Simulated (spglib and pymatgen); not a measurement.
Space group P2₁2₁2₁ (No. 19); a = 6.6224 Å, b = 6.9718 Å, c = 12.1536 Å, α = 90.00°, β = 90.00°, γ = 90.00°

```json
[
 {"atom": "Rb", "site": "4a", "symmetry": "1", "x": "0.0965", "y": "0.1111", "z": "0.4159"},
 {"atom": "Rb", "site": "4a", "symmetry": "1", "x": "0.6700", "y": "0.1482", "z": "0.2151"},
 {"atom": "As", "site": "4a", "symmetry": "1", "x": "0.1707", "y": "0.1815", "z": "0.1063"},
 {"atom": "As", "site": "4a", "symmetry": "1", "x": "0.4099", "y": "0.4249", "z": "0.0310"}
]
```

All Rb atoms are moved by 0.15 Å along [111], the rest is kept.

### Question
Give the symmetry of the changed crystal and its independent sites.

### Answer
Triclinic, point group 1 (order 1, from 4), Pearson symbol aP16. (No energy is implied.) Sites in one of the equivalent settings:

Space group P1 (No. 1); a = 6.6224 Å, b = 6.9718 Å, c = 12.1536 Å, α = β = γ = 90.00°

```json
[
 {"atom": "Rb", "site": "1a", "symmetry": "1", "x": "0.1062", "y": "0.1208", "z": "0.4256"},
 {"atom": "Rb", "site": "1a", "symmetry": "1", "x": "0.4131", "y": "0.8986", "z": "0.9256"},
 {"atom": "Rb", "site": "1a", "symmetry": "1", "x": "0.6062", "y": "0.3986", "z": "0.5938"},
 {"atom": "Rb", "site": "1a", "symmetry": "1", "x": "0.9131", "y": "0.6208", "z": "0.0938"},
 {"atom": "Rb", "site": "1a", "symmetry": "1", "x": "0.6797", "y": "0.1578", "z": "0.2248"},
 {"atom": "Rb", "site": "1a", "symmetry": "1", "x": "0.8396", "y": "0.8615", "z": "0.7248"},
 {"atom": "Rb", "site": "1a", "symmetry": "1", "x": "0.1797", "y": "0.3615", "z": "0.7945"},
 {"atom": "Rb", "site": "1a", "symmetry": "1", "x": "0.3396", "y": "0.6578", "z": "0.2945"},
 {"atom": "As", "site": "1a", "symmetry": "1", "x": "0.1707", "y": "0.1815", "z": "0.1063"},
 {"atom": "As", "site": "1a", "symmetry": "1", "x": "0.3293", "y": "0.8184", "z": "0.6063"},
 {"atom": "As", "site": "1a", "symmetry": "1", "x": "0.6707", "y": "0.3184", "z": "0.8937"},
 {"atom": "As", "site": "1a", "symmetry": "1", "x": "0.8293", "y": "0.6815", "z": "0.3937"},
 {"atom": "As", "site": "1a", "symmetry": "1", "x": "0.4099", "y": "0.4249", "z": "0.0310"},
 {"atom": "As", "site": "1a", "symmetry": "1", "x": "0.0901", "y": "0.5751", "z": "0.5310"},
 {"atom": "As", "site": "1a", "symmetry": "1", "x": "0.9099", "y": "0.0751", "z": "0.9690"},
 {"atom": "As", "site": "1a", "symmetry": "1", "x": "0.5901", "y": "0.9249", "z": "0.4690"}
]
```

Coordinates from mp-10802 of the Materials Project (computed, not measured). Worked out with spglib and pymatgen to 0.01 Å.
